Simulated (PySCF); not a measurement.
Gas-phase reaction: GeH3F + 2 HF = GeHF3 + 2 H2

Energies from PySCF (xtb for GFN2), thermal terms from the rigid-rotor harmonic-oscillator model, ideal gas at 1 bar. † marks an energy on the PBE0/def2-TZVP geometry and frequencies; other levels use their own. CCSD(T) freezes the core. 6-31G* has spherical d functions here. All species are closed-shell singlets. B3LYP is the form with VWN-RPA correlation. Ge: all electrons, no relativistic terms. GeHF3: computed as isolated molecules; such fragments, hydroxides, amides, oligomers or adducts are transient or little studied in the gas. CCSD(T) isn't extrapolated to the basis-set limit; its ΔH°(298 K) is -126.3 kJ in def2-SVP and -119.9 kJ in def2-TZVPP. The harmonic model lacks anharmonicity and excited electronic states, which grow with temperature; levels with a mode under 35 cm⁻¹ are left out.

ΔH° and ΔS° at 298 K: B3LYP/6-31G* -207 kJ, -44 J/K; B3LYP/def2-TZVP† -131 kJ, -44 J/K; CCSD(T)/def2-SVP† -126 kJ, -44 J/K; GFN2-xTB -162 kJ, -32 J/K; HF/def2-TZVP† -128 kJ, -44 J/K; PBE/def2-SVP -151 kJ, -42 J/K.

Task: With the heat capacities included, give log10 K (1 bar) at 500, 1000, 1600, 2000, 2500 K from B3LYP/6-31G*, B3LYP/def2-TZVP†, CCSD(T)/def2-SVP†, GFN2-xTB, HF/def2-TZVP†, PBE/def2-SVP.

Result: 
```
T (K)  B3LYP/6-31G*  B3LYP/def2-TZVP†  CCSD(T)/def2-SVP†  GFN2-xTB  HF/def2-TZVP†  PBE/def2-SVP
-----  ------------  ----------------  -----------------  --------  -------------  ------------
500            19.4              11.5               11.0      15.4           11.2          13.7
1000            9.0               5.0                4.8       7.3            4.9           6.2
1600            5.2               2.7                2.5       4.4            2.6           3.4
2000            3.9               1.9                1.8       3.5            1.9           2.5
2500            2.9               1.3                1.2       2.7            1.3           1.8
```
